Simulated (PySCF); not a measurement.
Gas-phase reaction: SnCl4 + 3 SnF4 = 4 SnF3 + 2 Cl2

Computed with PySCF and rigid-rotor harmonic-oscillator thermochemistry at 1 bar. † marks an energy on the PBE0/def2-TZVP geometry and frequencies; other levels use their own. CCSD(T) freezes the core. Open shells (unrestricted): SnF3 (multiplicity 2); the rest are closed-shell singlets. Sn: scalar-relativistic def2 core potential, no spin-orbit coupling. SnF3: computed as isolated molecules; such fragments, hydroxides, amides, oligomers or adducts are transient or little studied in the gas. CCSD(T) isn't extrapolated to the basis-set limit; its ΔH°(298 K) is 954.5 kJ in def2-SVP and 938.1 kJ in def2-TZVPP. The harmonic model lacks anharmonicity and excited electronic states, which grow with temperature; levels with a mode under 35 cm⁻¹ are left out. Soft modes under 120 cm⁻¹ make the harmonic entropy rough for SnCl4.

| level | ΔE electronic, kJ | ΔH°(298 K), kJ | ΔS°(298 K), J/K | ΔG°(1200 K), kJ |
|---|---|---|---|---|
| BLYP/def2-TZVP† | 719 | 708 | 368 | 281 |
| CCSD(T)/def2-SVP† | 966 | 954 | 368 | 528 |
| CCSD(T)/def2-TZVPP† | 950 | 938 | 368 | 512 |
| HF/def2-TZVP† | 872 | 860 | 368 | 434 |
| M06-2X/def2-TZVP† | 900 | 889 | 368 | 462 |
| PBE/def2-SVP | 809 | 797 | 368 | 370 |
| PBE0/def2-SVP† | 881 | 869 | 368 | 442 |
| r2SCAN/def2-TZVP† | 861 | 850 | 368 | 423 |
| LDA/def2-TZVP† | 857 | 845 | 368 | 419 |
| ωB97X-V/def2-TZVP† | 928 | 917 | 368 | 490 |
ΔH° is lowest at BLYP/def2-TZVP† and highest at CCSD(T)/def2-SVP†. No reference value is set beside these.
